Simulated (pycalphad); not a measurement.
## Solubility of Zn in hcp Mg

All values are pycalphad results on the COST 507 light-alloy database (1999) (1 atm), not direct measurements. These are 1990s assessments: newer ones move some temperatures and phases. Diffusion is slow at the low end, where real alloys seldom reach equilibrium.

Each column gives the Zn content (at.%) of the matrix in two-phase equilibrium with that one phase alone, all others suspended, so the columns of phases that are not stable there are metastable solubilities; "dissolved" means that the alloy named is a single phase.

```json
[
 {"T (K)": "350", "against MG7ZN3": "0.36", "against MGZN": "0.31", "against MG2ZN3": "0.32", "stable phases of Mg-15Zn (at.%)": "hcp + MGZN"},
 {"T (K)": "420", "against MG7ZN3": "0.79", "against MGZN": "0.73", "against MG2ZN3": "0.74", "stable phases of Mg-15Zn (at.%)": "hcp + MGZN"},
 {"T (K)": "490", "against MG7ZN3": "1.4", "against MGZN": "1.4", "against MG2ZN3": "1.4", "stable phases of Mg-15Zn (at.%)": "hcp + MGZN"},
 {"T (K)": "560", "against MG7ZN3": "2.2", "against MGZN": "2.2", "against MG2ZN3": "2.2", "stable phases of Mg-15Zn (at.%)": "hcp + MGZN"},
 {"T (K)": "620", "against MG7ZN3": "3.0", "against MGZN": "3.1", "against MG2ZN3": "3.1", "stable phases of Mg-15Zn (at.%)": "hcp + liquid"},
 {"T (K)": "690", "against MG7ZN3": "4.2", "against MGZN": "4.3", "against MG2ZN3": "4.3", "stable phases of Mg-15Zn (at.%)": "hcp + liquid"},
 {"T (K)": "760", "against MG7ZN3": "5.6", "against MGZN": "5.7", "against MG2ZN3": "5.7", "stable phases of Mg-15Zn (at.%)": "hcp + liquid"}
]
```

Q: Fit ln x(Zn) against 1/T for the solubility against MG7ZN3 (mole fractions, points under 5 at.%).

A: The slope gives Q ≈ 14 kJ per mole of dissolved Zn, with a prefactor of about 0.50; the line misses the points by up to 3.7 %.

Database names, with the compositions (at.%) that they take in these runs: MG7ZN3: Mg 72 Zn 28; MGZN: Zn 52 Mg 48; MG2ZN3: Zn 60 Mg 40.
